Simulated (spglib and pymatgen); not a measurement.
# LaAgSO: one structure

```cif
data_Ag2La2O2S2
_chemical_formula_sum 'La2 Ag2 S2 O2'
_space_group_name_H-M_alt 'P4/nmm :1'
_space_group_IT_number 129
_space_group_name_Hall 'P 4ab 2ab -1ab'
_cell_length_a 4.09172
_cell_length_b 4.09172
_cell_length_c 9.10242
_cell_angle_alpha 90.000
_cell_angle_beta 90.000
_cell_angle_gamma 90.000
loop_
_space_group_symop_operation_xyz
  'x, y, z'
  '-y+1/2, x+1/2, z'
  '-x, -y, z'
  'y+1/2, -x+1/2, z'
  'x+1/2, -y+1/2, -z'
  '-y, -x, -z'
  '-x+1/2, y+1/2, -z'
  'y, x, -z'
  '-x+1/2, -y+1/2, -z'
  'y, -x, -z'
  'x+1/2, y+1/2, -z'
  '-y, x, -z'
  '-x, y, z'
  'y+1/2, x+1/2, z'
  'x, -y, z'
  '-y+1/2, -x+1/2, z'
loop_
_atom_site_label
_atom_site_type_symbol
_atom_site_symmetry_multiplicity
_atom_site_Wyckoff_symbol
_atom_site_fract_x
_atom_site_fract_y
_atom_site_fract_z
_atom_site_occupancy
La1 La 2 c 0.50000 0.00000 0.13497 1
Ag1 Ag 2 b 0.50000 0.50000 0.50000 1
S1 S 2 c 0.00000 0.50000 0.30696 1
O1 O 2 a 0.00000 0.00000 0.00000 1
```

Question: List the strongest reflections for neutron radiation (λ = 1.5401 Å).

Answer: Simulated powder pattern, neutron, λ = 1.5401 Å (kinematic, ideal powder, no thermal factors, coherent scattering alone; the 30 strongest lines at most, above 1 %, up to 2θ = 90°):

```json
[
 {"2θ (°)": "9.71", "d (Å)": "9.102", "I/Imax (%)": "28", "hkl": "(001)"},
 {"2θ (°)": "19.48", "d (Å)": "4.551", "I/Imax (%)": "28", "hkl": "(002)"},
 {"2θ (°)": "23.82", "d (Å)": "3.732", "I/Imax (%)": "13", "hkl": "(101)"},
 {"2θ (°)": "29.32", "d (Å)": "3.043", "I/Imax (%)": "69", "hkl": "(102)"},
 {"2θ (°)": "32.43", "d (Å)": "2.757", "I/Imax (%)": "12", "hkl": "(111)"},
 {"2θ (°)": "36.77", "d (Å)": "2.442", "I/Imax (%)": "100", "hkl": "(112)"},
 {"2θ (°)": "36.84", "d (Å)": "2.437", "I/Imax (%)": "16", "hkl": "(103)"},
 {"2θ (°)": "44.22", "d (Å)": "2.046", "I/Imax (%)": "84", "hkl": "(200)"},
 {"2θ (°)": "45.56", "d (Å)": "1.989", "I/Imax (%)": "7.3", "hkl": "(104)"},
 {"2θ (°)": "48.75", "d (Å)": "1.866", "I/Imax (%)": "20", "hkl": "(202)"},
 {"2θ (°)": "51.00", "d (Å)": "1.789", "I/Imax (%)": "95", "hkl": "(114)"},
 {"2θ (°)": "53.94", "d (Å)": "1.698", "I/Imax (%)": "47", "hkl": "(212)"},
 {"2θ (°)": "55.16", "d (Å)": "1.663", "I/Imax (%)": "10", "hkl": "(105)"},
 {"2θ (°)": "58.87", "d (Å)": "1.567", "I/Imax (%)": "15", "hkl": "(213)"},
 {"2θ (°)": "59.97", "d (Å)": "1.541", "I/Imax (%)": "8.1", "hkl": "(115)"},
 {"2θ (°)": "61.01", "d (Å)": "1.517", "I/Imax (%)": "13", "hkl": "(006)"},
 {"2θ (°)": "64.32", "d (Å)": "1.447", "I/Imax (%)": "46", "hkl": "(220)"},
 {"2θ (°)": "65.37", "d (Å)": "1.426", "I/Imax (%)": "8.2", "hkl": "(214)"},
 {"2θ (°)": "67.91", "d (Å)": "1.379", "I/Imax (%)": "12", "hkl": "(222)"},
 {"2θ (°)": "69.94", "d (Å)": "1.344", "I/Imax (%)": "8.1", "hkl": "(116)"},
 {"2θ (°)": "72.23", "d (Å)": "1.307", "I/Imax (%)": "15", "hkl": "(302)"},
 {"2θ (°)": "73.26", "d (Å)": "1.291", "I/Imax (%)": "13", "hkl": "(215)"},
 {"2θ (°)": "76.44", "d (Å)": "1.245", "I/Imax (%)": "63", "hkl": "(312)"},
 {"2θ (°)": "78.38", "d (Å)": "1.219", "I/Imax (%)": "36", "hkl": "(206)"},
 {"2θ (°)": "80.97", "d (Å)": "1.186", "I/Imax (%)": "12", "hkl": "(117)"},
 {"2θ (°)": "82.50", "d (Å)": "1.168", "I/Imax (%)": "7.2", "hkl": "(216)"},
 {"2θ (°)": "85.19", "d (Å)": "1.138", "I/Imax (%)": "8.3", "hkl": "(008)"},
 {"2θ (°)": "86.41", "d (Å)": "1.125", "I/Imax (%)": "93", "hkl": "(314)"},
 {"2θ (°)": "88.75", "d (Å)": "1.101", "I/Imax (%)": "25", "hkl": "(322)"},
 {"2θ (°)": "89.12", "d (Å)": "1.097", "I/Imax (%)": "11", "hkl": "(207)"}
]
```

Coordinates from mp-6625 of the Materials Project (computed, not measured). Analysis: spglib and pymatgen, 0.01 Å.
